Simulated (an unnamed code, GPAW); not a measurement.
# 1T-SnTe2 under 1T-VClI, AB: simulated STM images

Wanted: filled- and empty-state images of 1T-SnTe2 under 1T-VClI, AB, with its work function.

Program: GPAW 26.7.0 and the unnamed code. Level of theory: unnamed-code plane waves; layer without images along its normal, relaxation of atoms and in-plane cell, with D3(BJ) dispersion, in the first sound run; inputs show where later runs differ. Results are calculated unless marked as measured.

**1. The structure**

The cell holds 6 atoms: 2 Te, 1 Sn, 1 I, 1 V and 1 Cl. Cell: a = 3.784 Å, b = 3.784 Å, c = 25.358 Å, α = 90.0°, β = 90.0°, γ = 120.0°. Regions: layer 1: 1T-SnTe2, 3 atoms (2 Te and 1 Sn); layer 2: 1T-VClI, 3 atoms (1 I, 1 V and 1 Cl). Vacuum lies along c.

**2. Relaxing the atoms**

Forces are removed first; all later runs use this geometry.

input.yaml reads:

```yaml
crystal:
  lattice:
    - [3.78355925, 0.0, 0.0]
    - [-1.891779625, 3.2766584272, 0.0]
    - [0.0, 0.0, 25.3579135321]
  atoms:
    - { symbol: Te, position: [0.6666666667, 0.3333333333, 0.3154833693] }
    - { symbol: Sn, position: [0.0, 0.0, 0.3746827609] }
    - { symbol: Te, position: [0.3333333333, 0.6666666667, 0.4338821523] }
    - { symbol: I, position: [0.0, 0.0, 0.5640190422] }
    - { symbol: V, position: [0.3333333333, 0.6666666667, 0.6370583501], spin: 1.0 }
    - { symbol: Cl, position: [0.6666666667, 0.3333333333, 0.6845166307] }
  periodic: [true, true, false]
magnetization:
  spin_polarized: true
kpoints:
  mp_grid: { grid: [9, 9, 1] }
hamiltonian:
  xc: pbe
  dispersion: d3bj
scf:
  occupations: { method: fermi_dirac, width: 0.05 }
relax:
  f_tol: 0.01
  max_steps: 90
  cell: {}
```

Launch:

```sh
$ dft run input.yaml --threads 4 --pin off --max-ram 8192MiB --backend cpu --events-out ev --progress --plain --runs-dir out
```

Numbers of over 12 decimals in the logs are rounded to 6 here.

The log of the run:

```text
Warning: crystal.periodic: the lattice vector that does not repeat stood 0.000° off the slab's normal, 25.358 Å along it as the deck builds it. The run solves the slab on a vector along the normal, 42.516 Å long, with every atom where it was (on the deck's vector they left 16.00 Å outside them, and the widest stretch free of ions among them is 3.30 Å). A fractional position that the run reports is one of the run's ce [...]
crystal.periodic: the lattice vector that does not repeat stood 0.000° off the slab's normal, 25.358 Å along it as the deck builds it. The run solves the slab on a vector along the normal, 42.516 Å long, with every atom where it was (on the deck's vector they left 16.00 Å outside them, and the widest stretch free of ions among them is 3.30 Å). A fractional position that the run reports is one of the run's cell, which [...]
Engine: dft, x86_64-unknown-linux-gnu
Pseudopotentials: kind: paw
Pseudopotential: Te, paw, valence charge 16, recommended cutoff 420 eV (normal), Te.paw
Pseudopotential: Sn, paw, valence charge 14, recommended cutoff 420 eV (normal), Sn.paw
Pseudopotential: I, paw, valence charge 17, recommended cutoff 420 eV (normal), I.paw
Pseudopotential: V, paw, valence charge 13, recommended cutoff 420 eV (normal), V.paw
Pseudopotential: Cl, paw, valence charge 7, recommended cutoff 420 eV (normal), Cl.paw
Functional definition: PBE
  parameter kappa = 0.804
  parameter beta = 0.066725
  exchange = pbe_x(kappa = kappa, mu = beta*pi^2/3)
  correlation = pbe_c(beta = beta)
Crystal: 6 atoms, lattice volume = 527.087 Å³
Basis set: ecut = 420 eV, 10331 PW (Γ), exchange–correlation on 54×54×576 points (8 copies of the dense FFT grid, shifted against one another)
Bands: 51, of which v1, the nominal top of the filled ones, is band 42 counted from 1 (41 counted from 0)
Symmetry: 6 space group operations
Space group: P3m1 (ITA 156), of the structure as read, at distance tolerance 8.1e-5 Å
Magnetic group: BNS 156.49 (UNI 1279), of the structure as read, at distance tolerance 8.1e-5 Å
k-points: 12 of 81 (time reversal used)
Non-local potential: Te, projectors of the file, l = 0: 2, l = 1: 2, l = 2: 2, l = 3: 2
Non-local potential: Sn, projectors of the file, l = 0: 2, l = 1: 2, l = 2: 2, l = 3: 2
Non-local potential: I, projectors of the file, l = 0: 2, l = 1: 2, l = 2: 2, l = 3: 2
Non-local potential: V, projectors of the file, l = 0: 3, l = 1: 2, l = 2: 3, l = 3: 1
Non-local potential: Cl, projectors of the file, l = 0: 2, l = 1: 2, l = 2: 2
PAW form: soft (Blöchl's): semilocal exchange-correlation on the pseudo side does not see the compensation charge
PAW one-centre angular grid: Te, 590 points (default); XC on 64 Gauss nodes
PAW one-centre angular grid: Sn, 590 points (default); XC on 64 Gauss nodes
PAW one-centre angular grid: I, 590 points (default); XC on 64 Gauss nodes
PAW one-centre angular grid: V, 590 points (default); XC on 64 Gauss nodes
PAW one-centre angular grid: Cl, 110 points (default); XC on 64 Gauss nodes
Initial density: superposition of atomic densities (neutral atoms: chi_scale 0, normalization atom)
Starting moments: Σ|m| = 1 μB on 1 of 6 sites
Initial wavefunctions: pseudopotential atomic-orbital guess
Functional: x = pbe(κ = 0.804, μ = 0.219515), c = pbe(β = 0.066725)
SCF iter   1: F=—  HF=-31490.149292 eV  |F-HF|=—  |Δ(HF+E_count)|=         —  Δρ=9.38e-3 (↑9.38e-3 ↓7.64e-3)  dr2=3.03e0  dr2_m=9.53e-2  M=1.300 μB ∫|m|=1.310 μB  β_m=0.30  ethr=3.10e-3  ⟨swp⟩=19.4  Hψ=8767  notcnv=0  defer=5
Mixer restart at iter 1: flushing history
preconditioner: auto → LDOS  [metal: Δε(μ)=0.035 eV  Ē_g=8.237 eV  σ=0.050 eV  W_gap=0.17  n_scr=68 (ndim 8)  ℏωp=9.3 eV  f_vac=0.693  D(μ)=8.22/eV (n_scr^D=22)]
spin=Collinear: LDOS preconditioning applied to the charge; magnetization (m = ρ↑ − ρ↓) channel mixes plain (no charge-response kernel on spin).
SCF iter   2: F=—  HF=-31490.170491 eV  |F-HF|=—  |Δ(HF+E_count)|=   2.12e-2  Δρ=7.62e-3 (↑7.62e-3 ↓6.44e-3)  dr2=1.14e0  dr2_m=1.13e-1  M=1.469 μB ∫|m|=1.475 μB  β_m=0.65  ethr=3.10e-3  ⟨swp⟩=2.4  Hψ=1716  notcnv=0  defer=26
SCF iter   3: F=—  HF=-31490.477614 eV  |F-HF|=—  |Δ(HF+E_count)|=   3.07e-1  Δρ=7.82e-3 (↑7.21e-3 ↓7.82e-3)  dr2=9.74e-2  dr2_m=2.70e-1  M=2.308 μB ∫|m|=2.314 μB  β_m=0.82  ethr=1.37e-3  ⟨swp⟩=3.9  Hψ=2235  notcnv=0  defer=28
SCF iter   4: F=—  HF=-31491.344322 eV  |F-HF|=—  |Δ(HF+E_count)|=         —  Δρ=1.18e-2 (↑1.18e-2 ↓9.29e-3)  dr2=2.36e-1  dr2_m=5.30e-1  M=2.999 μB ∫|m|=3.062 μB  β_m=1.00  ethr=1.17e-4  ⟨swp⟩=3.5  Hψ=2865  notcnv=0  defer=35  κ⁻¹=6.7e-3(r=2)
SCF iter   5: F=—  HF=-31491.340954 eV  |F-HF|=—  |Δ(HF+E_count)|=   3.37e-3  Δρ=5.79e-3 (↑2.84e-3 ↓5.79e-3)  dr2=4.83e0  dr2_m=1.88e-2  M=2.683 μB ∫|m|=2.790 μB  β_m=0.82  ethr=6.02e-5  ⟨swp⟩=6.2  Hψ=3659  notcnv=0  defer=40
SCF iter   6: F=—  HF=-31491.339556 eV  |F-HF|=—  |Δ(HF+E_count)|=   1.40e-3  Δρ=8.86e-3 (↑8.55e-3 ↓8.86e-3)  dr2=7.76e-1  dr2_m=3.33e-1  M=2.852 μB ∫|m|=2.984 μB  β_m=0.32  ethr=6.02e-5  ⟨swp⟩=4.9  Hψ=3486  notcnv=0  defer=70
SCF iter   7: F=—  HF=-31491.234083 eV  |F-HF|=—  |Δ(HF+E_count)|=   1.05e-1  Δρ=6.42e-3 (↑6.36e-3 ↓6.42e-3)  dr2=2.25e-1  dr2_m=1.94e-1  M=2.880 μB ∫|m|=3.017 μB  β_m=0.16  ethr=6.02e-5  ⟨swp⟩=3.7  Hψ=2925  notcnv=0  defer=70
SCF iter   8: F=—  HF=-31491.208870 eV  |F-HF|=—  |Δ(HF+E_count)|=   2.52e-2  Δρ=5.32e-3 (↑5.32e-3 ↓3.96e-3)  dr2=6.18e-2  dr2_m=1.00e-1  M=2.965 μB ∫|m|=3.109 μB  β_m=0.33  ethr=6.02e-5  ⟨swp⟩=3.4  Hψ=2731  notcnv=0  defer=74
SCF iter   9: F=—  HF=-31491.220706 eV  |F-HF|=—  |Δ(HF+E_count)|=   1.18e-2  Δρ=4.08e-3 (↑4.08e-3 ↓3.71e-3)  dr2=1.43e-1  dr2_m=6.63e-2  M=2.982 μB ∫|m|=3.142 μB  β_m=0.45  ethr=6.02e-5  ⟨swp⟩=4.0  Hψ=2886  notcnv=0  defer=76
SCF iter  10: F=—  HF=-31491.202329 eV  |F-HF|=—  |Δ(HF+E_count)|=   1.84e-2  Δρ=1.55e-3 (↑1.16e-3 ↓1.55e-3)  dr2=4.79e-2  dr2_m=8.28e-3  M=2.971 μB ∫|m|=3.129 μB  β_m=0.47  ethr=6.02e-5  ⟨swp⟩=2.8  Hψ=2060  notcnv=0  defer=73
SCF iter  11: F=—  HF=-31491.200431 eV  |F-HF|=—  |Δ(HF+E_count)|=   1.90e-3  Δρ=3.15e-4 (↑3.04e-4 ↓3.15e-4)  dr2=2.77e-3  dr2_m=3.89e-4  M=2.950 μB ∫|m|=3.106 μB  β_m=0.52  ethr=5.77e-5  ⟨swp⟩=2.2  Hψ=1664  notcnv=0  defer=72
SCF iter  12: F=—  HF=-31491.200308 eV  |F-HF|=—  |Δ(HF+E_count)|=   1.23e-4  Δρ=7.41e-5 (↑5.92e-5 ↓7.41e-5)  dr2=8.02e-4  dr2_m=2.79e-6  M=2.940 μB ∫|m|=3.098 μB  β_m=0.62  ethr=3.34e-6  ⟨swp⟩=2.5  Hψ=1925  notcnv=0  defer=71
[...]
Initial wavefunctions: pseudopotential atomic-orbital guess (no wavefunctions were taken with the density)
iter 1 solved again at ethr=1.04e-6 eV; its pass at ethr=3.10e-3 eV (dr2=8.65e-4 eV) is discarded
SCF iter   1: F=—  HF=-31493.192161 eV  |F-HF|=—  |Δ(HF+E_count)|=         —  Δρ=1.91e-4 (↑1.91e-4 ↓1.89e-4)  dr2=4.20e-5  dr2_m=9.89e-7  M=2.972 μB ∫|m|=3.170 μB  β_m=0.65  ethr=1.04e-6  ⟨swp⟩=5.6  Hψ=12087  notcnv=0
preconditioner: auto → Resta (q_TF=auto, 1.973 Å⁻¹)  ε∞=2.2  [insulator: Δε(μ)=0.167 eV  Ē_g=8.452 eV  σ=0.050 eV  W_gap=0.61  n_scr=92 (ndim 8)  ℏωp=9.1 eV  f_vac=0.688  D(μ)=2.08/eV (n_scr^D=10)  ε∞_Penn≈2.2  vacuum switching on, ρ_ref=5.2e-3 e/Å³]
spin=Collinear: Resta preconditioning applied to the charge; magnetization (m = ρ↑ − ρ↓) channel mixes plain (no charge-response kernel on spin).
SCF iter   2: F=—  HF=-31493.209723 eV  |F-HF|=—  |Δ(HF+E_count)|=   1.76e-2  Δρ=8.03e-5 (↑8.03e-5 ↓7.03e-5)  dr2=6.09e-4  dr2_m=3.31e-6  M=2.975 μB ∫|m|=3.172 μB  β_m=0.30  ethr=5.06e-8  ⟨swp⟩=3.4  Hψ=2635  notcnv=0
SCF iter   3: F=—  HF=-31493.205817 eV  |F-HF|=—  |Δ(HF+E_count)|=   3.91e-3  Δρ=1.07e-4 (↑1.07e-4 ↓1.04e-4)  dr2=1.40e-4  dr2_m=9.07e-7  M=2.972 μB ∫|m|=3.170 μB  β_m=0.24  ethr=5.06e-8  ⟨swp⟩=2.6  Hψ=1717  notcnv=0
SCF iter   4: F=—  HF=-31493.211266 eV  |F-HF|=—  |Δ(HF+E_count)|=   5.45e-3  Δρ=4.70e-5 (↑4.70e-5 ↓4.65e-5)  dr2=9.67e-6  dr2_m=7.96e-8  M=2.972 μB ∫|m|=3.170 μB  β_m=0.35  ethr=5.06e-8  ⟨swp⟩=3.0  Hψ=1928  notcnv=0
SCF iter   5: F=—  HF=-31493.212769 eV  |F-HF|=—  |Δ(HF+E_count)|=   1.50e-3  Δρ=1.35e-5 (↑1.35e-5 ↓1.31e-5)  dr2=8.08e-7  dr2_m=2.54e-8  M=2.972 μB ∫|m|=3.170 μB  β_m=0.34  ethr=1.17e-8  ⟨swp⟩=2.5  Hψ=1826  notcnv=0
SCF iter   6: F=—  HF=-31493.212942 eV  |F-HF|=—  |Δ(HF+E_count)|=   1.73e-4  Δρ=3.72e-6 (↑3.65e-6 ↓3.72e-6)  dr2=1.30e-7  dr2_m=1.62e-9  M=2.973 μB ∫|m|=3.170 μB  β_m=0.36  ethr=9.73e-10  ⟨swp⟩=3.0  Hψ=2030  notcnv=0
SCF iter   7: F=—  HF=-31493.212961 eV  |F-HF|=—  |Δ(HF+E_count)|=   1.85e-5  Δρ=1.37e-6 (↑1.31e-6 ↓1.37e-6)  dr2=1.98e-8  dr2_m=5.75e-10  M=2.973 μB ∫|m|=3.170 μB  β_m=0.46  ethr=1.57e-10  ⟨swp⟩=2.8  Hψ=1867  notcnv=0
SCF iter   8: F=—  HF=-31493.212965 eV  |F-HF|=—  |Δ(HF+E_count)|=   4.41e-6  Δρ=3.10e-7 (↑3.10e-7 ↓3.01e-7)  dr2=2.82e-9  dr2_m=6.60e-11  M=2.973 μB ∫|m|=3.170 μB  β_m=0.70  ethr=2.39e-11  ⟨swp⟩=3.0  Hψ=2497  notcnv=0
SCF iter   9: F=—  HF=-31493.212965 eV  |F-HF|=—  |Δ(HF+E_count)|=   2.78e-8  Δρ=1.61e-7 (↑1.61e-7 ↓1.58e-7)  dr2=1.27e-9  dr2_m=4.77e-12  M=2.973 μB ∫|m|=3.170 μB  β_m=0.61  ethr=3.39e-12  ⟨swp⟩=3.0  Hψ=2568  notcnv=0  defer=1
SCF iter  10: F=—  HF=-31493.212940 eV  |F-HF|=—  |Δ(HF+E_count)|=   2.48e-5  Δρ=3.92e-7 (↑3.40e-7 ↓3.92e-7)  dr2=3.59e-9  dr2_m=2.18e-10  M=2.973 μB ∫|m|=3.170 μB  β_m=0.61  ethr=1.53e-12  ⟨swp⟩=5.0  Hψ=3362  notcnv=0  defer=1
SCF iter  11: F=—  HF=-31493.212940 eV  |F-HF|=—  |Δ(HF+E_count)|=   2.84e-9  Δρ=3.52e-7 (↑3.05e-7 ↓3.52e-7)  dr2=2.69e-9  dr2_m=1.79e-10  M=2.973 μB ∫|m|=3.170 μB  β_m=0.70  ethr=1.53e-12  ⟨swp⟩=2.2  Hψ=1565  notcnv=0  defer=1
SCF iter  12: F=—  HF=-31493.212940 eV  |F-HF|=—  |Δ(HF+E_count)|=   8.07e-9  Δρ=1.66e-7 (↑1.46e-7 ↓1.66e-7)  dr2=8.28e-10  dr2_m=3.96e-11  M=2.973 μB ∫|m|=3.170 μB  β_m=0.70  ethr=1.53e-12  ⟨swp⟩=3.0  Hψ=2017  notcnv=0  defer=1
SCF iter  13: F=—  HF=-31493.212940 eV  |F-HF|=—  |Δ(HF+E_count)|=   1.55e-8  Δρ=4.38e-8 (↑4.27e-8 ↓4.38e-8)  dr2=7.45e-11  dr2_m=3.28e-12  M=2.973 μB ∫|m|=3.170 μB  β_m=0.69  ethr=1.00e-12  ⟨swp⟩=2.8  Hψ=1865  notcnv=0  defer=1
SCF iter  14: F=—  HF=-31493.212940 eV  |F-HF|=—  |Δ(HF+E_count)|=   3.46e-9  Δρ=2.64e-8 (↑2.64e-8 ↓2.32e-8)  dr2=7.05e-11  dr2_m=1.11e-12  M=2.973 μB ∫|m|=3.170 μB  β_m=0.58  ethr=1.00e-12  ⟨swp⟩=2.0  Hψ=1411  notcnv=0  defer=1
SCF iter  15: F=—  HF=-31493.212940 eV  |F-HF|=—  |Δ(HF+E_count)|=  1.89e-10  Δρ=2.72e-8 (↑2.72e-8 ↓6.90e-9)  dr2=5.43e-11  dr2_m=7.90e-13  M=2.973 μB ∫|m|=3.170 μB  β_m=0.57  ethr=1.00e-12  ⟨swp⟩=1.9  Hψ=1465  notcnv=0  defer=1
SCF iter  16: F=-31493.212940 eV  HF=-31493.212940 eV  |F-HF|=5.02e-10  |Δ(HF+E_count)|=  1.38e-10  Δρ=1.17e-8 (↑1.17e-8 ↓6.60e-9)  dr2=8.10e-12  dr2_m=1.48e-13  M=2.973 μB ∫|m|=3.170 μB  ethr=1.00e-12  ⟨swp⟩=6.4  Hψ=5739  notcnv=0
SCF 8 converged in 16 iterations: F = -31493.212940 eV  dr2 = 8.10e-12
relax step   8: F+E_penalty+E_count = -31493.21294025 eV  Δ(F+E_penalty+E_count) = -3.413e-3 eV  max|allowed force component| = 3.230e-3 eV/Å  Δτ_max = 0.0000 Å  P = +0.002 N/m  Ω = 580.819 Å³  fix = [c, alpha, beta]  reactions: c +0.000 N/m  stress off target by 1.98e-3 N/m on what of the cell is left free  SCF on the basis re-selected at this cell (its energy is not comparable with the rows above)  (16 SCF iters)
basis re-selected at this cell: Δ(F+E_penalty+E_count) = -3.413e-3 eV, ΔP = +0.002 N/m vs the last step (what re-selecting the basis moved, of the pressure what is left beyond the Pulay correction that the steps carried, after the strain that the cell walked since its last selection, with what the two solves' SCF thresholds leave and, on support functions, any second-order correction that the steps lacked; it is no m [...]
SCF converged after 16 iterations
Magnetization: 2.9725 μB (42.9863 up, 40.0137 down)
Absolute magnetization: 3.1716 μB (∫|ρ↑−ρ↓|, with the PAW one-centre terms)
Spin contamination: 0.0637 ħ² per cell (⟨S²⟩ above its minimum at these occupations)
Per-site moments (μB) at R_I (Å): [(-0.000275178, 1.208504), (0.000409492, 1.208504), (-0.00130263, 1.208834), (-0.043688, 1.155096), (2.506680, 1.066537), (-0.00234792, 1.066537)]
Free energy (F): -31493.212940 eV
Harris-Foulkes:  -31493.212940 eV  (|F-HF|=5.02e-10)
Internal energy: -31493.193933 eV  (E = F + TS)
E sigma→0 (E₀):  -31493.203437 eV
Entropy (-TS):   -0.019007 eV (-3.168 meV/atom)
Fermi energy:    -4.795630 eV
--- Per-component energies (eV) ---
  E_band       = -2345.790737
  E_kinetic    = 1232.303772
  E_local      = -310981.115689  (includes V_loc(G=0)·N_el)
  E_nonlocal   = -752.438683
  E_hartree    = 155304.821494
  E_xc         = -993.620605
  E_vxc        = -716.270767  (∫ρ·V_xc dr)
  E_paw        = -20057.071382  (= ΣΔE_a)
  E_vpaw       = -1737.912394  (= ΣTr[D̂ρ^β])
  E_aug_tail   = -0.000018  (compensation charges beyond the density's cutoff)
  E_ewald      = 144755.801573
  E_disp       = -1.874394  (pairwise vdW)
  E_smearing   = -0.019007  (= −TS)
  E_closure    = -0.000000  (closes the sum)
  Σ components = -31493.212940   (vs F -31493.212940, Δ=0.00e0)
--- Forces (eV/Å), atoms counted from 1 ---
  atom   1  Te     0.00000000     0.00000000     0.00322998
  atom   2  Sn    -0.00000000    -0.00000000     0.00001587
  atom   3  Te    -0.00000000    -0.00000000     0.00013247
  atom   4  I      0.00000000     0.00000000    -0.00040520
  atom   5  V      0.00000000     0.00000000    -0.00074430
  atom   6  Cl    -0.00000000    -0.00000000    -0.00222851
  max |Σ_I F_I| component: 3.04e-7 eV/Å
--- 2D stress c σ (N/m, compression-positive) ---
        0.001979      -0.000000      -0.000000
       -0.000000       0.001979       0.000000
       -0.000000       0.000000       0.000000
  P = ½ c Tr σ = 0.0020 N/m
--- Relaxed structure (7 steps of the walk, 7 accepted, 1 SCFs on fresh bases) ---
  F+E_penalty+E_count = -31493.21294025 eV   max|allowed force component| = 3.230e-3 eV/Å   (the final SCF, on the basis selected at the relaxed cell)
  cell:  # Å, volume = 580.8192 Å³
    - [3.971731, 0, 0]
    - [-1.985866, 3.439620, 0]
    - [0, 0, 42.515827]
  atoms:
    - { symbol: Te, position: [0.666667, 0.333333, 0.177612] }
    - { symbol: Sn, position: [-2.4728627022472783e-18, 0, 0.220501] }
    - { symbol: Te, position: [0.333333, 0.666667, 0.263419] }
    - { symbol: I, position: [5.71699234539677e-18, 0, 0.343274] }
    - { symbol: V, position: [0.333333, 0.666667, 0.381077] }
    - { symbol: Cl, position: [0.666667, 0.333333, 0.409172] }
```

It took 49 s on 4 threads of AMD EPYC 9R45, shared host; peak memory 1.6 GiB; 3 min of CPU time.

Step by step:

```tsv
step	energy less that of the first step (eV)	largest force component (eV/Å)	volume (Å³)
1	0.0000	4.9227	527.09
2	-1.4605	1.9049	535.39
3	-1.9157	0.6511	558.49
4	-1.9978	0.2140	577.31
5	-2.0077	0.1260	581.81
6	-2.0089	0.0293	581.15
7	-2.0092	0.0026	580.82
8*	-2.0126	0.0032	580.82
```

Relaxation steps marked * repeat the geometry before them on a plane-wave basis chosen anew for their cell, so energy and pressure can jump there.

The run keeps the 6 symmetry operations that it works with, so distortions that break them were not tested.

```tsv
cell as run	before	after	change
a (Å)	3.784	3.972	+5.0 %
b (Å)	3.784	3.972	+5.0 %
```

The atoms that moved most (Å, along periodic axes as changes of fractional coordinates times the final cell, across vacuum about the mean position):

```tsv
atom	dx	dy	dz	length
Te1	0.000	0.000	-0.449	0.449
I4	0.000	0.000	0.292	0.292
Te3	0.000	0.000	0.197	0.197
Sn2	0.000	0.000	-0.126	0.126
V5	0.000	0.000	0.047	0.047
Cl6	0.000	0.000	0.038	0.038
```

Final coordinates:

```xyz
6
Lattice="3.9717 0.0000 0.0000 -1.9859 3.4396 0.0000 0.0000 0.0000 42.5158" Properties=species:S:1:pos:R:3
Te    1.9859    1.1465    7.5513
Sn    0.0000    0.0000    9.3748
Te    0.0000    2.2931   11.1995
I     0.0000    0.0000   14.5946
V     0.0000    2.2931   16.2018
Cl    1.9859    1.1465   17.3963
```

This step gave:

```yaml
free_energy: -31493.2129 eV
smearing_term_ts: 0.01901 eV
magnetization: 2.973 μB
absolute_magnetization: 3.172 μB
site_moments: -2.75e-4, 4.09e-4, -0.001303, -0.04369, 2.507, -0.002348 μB
symmetry_operations: 6
```

Site moment by atom:

```tsv
atom	site moment (μB)
Te1	0.00
Sn2	0.00
Te3	0.00
I4	-0.04
V5	2.51
Cl6	0.00
```

The relaxation lowered the energy of the cell by 2.01 eV.

(Part 1 of 3 ends here.)

[Logs are printed without paths, hosts, clocks, repeated set-up lines and the standing remarks that a program may print on its own settings, such as how far it seeks lower states.]

[Hosts, paths, dates, database ids (printed as entryN), source tags and the programs' standing remarks are cut or masked in the printed files.]
